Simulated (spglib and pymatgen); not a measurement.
HoBiRh: one structure

This cell was written in a non-standard basis with a shifted origin.

```cif
data_Bi3Ho3Rh3
_chemical_formula_sum 'Bi3 Ho3 Rh3'
_space_group_name_H-M_alt 'P 1'
_space_group_IT_number 1
_cell_length_a 13.74139
_cell_length_b 8.56781
_cell_length_c 3.96208
_cell_angle_alpha 62.455
_cell_angle_beta 106.758
_cell_angle_gamma 150.295
loop_
_space_group_symop_operation_xyz
  'x, y, z'
loop_
_atom_site_label
_atom_site_type_symbol
_atom_site_fract_x
_atom_site_fract_y
_atom_site_fract_z
_atom_site_occupancy
Bi1 Bi 0.82262 0.48547 0.48845 1
Bi2 Bi 0.08920 0.28521 0.95529 1
Bi3 Bi 0.55604 0.48547 0.22187 1
Ho1 Ho 0.22131 0.15074 0.72187 1
Ho2 Ho 0.42393 0.95467 0.12056 1
Ho3 Ho 0.82262 0.15074 0.32318 1
Rh1 Rh 0.82262 0.75205 0.72187 1
Rh2 Rh 0.15595 0.75205 0.55520 1
Rh3 Rh 0.48929 0.75205 0.88854 1
```

Q: What is the symmetry of this crystal? Give space group, standard cell and sites.

A: Hexagonal, point group -6m2, Pearson symbol hP9; the primitive cell holds 9 atoms. Sites, in one of the equivalent choices of origin:

Space group P-62m (No. 189); a = b = 7.597 Å, c = 3.962 Å, α = β = 90.00°, γ = 120.00°

```
atom  site  symmetry       x       y       z
----  ----  --------  ------  ------  ------
Ho      3f       m2m  0.0000  0.6013  0.0000
Bi      3g       m2m  0.7334  0.7334  0.5000
Rh      2d      -6..  0.3333  0.6667  0.5000
Rh      1a      -62m  0.0000  0.0000  0.0000
```

The structure is the DFT-relaxed one (GGA, GGA+U or r2SCAN) of Materials Project entry mp-1205953. By spglib and pymatgen, symprec 0.01 Å.
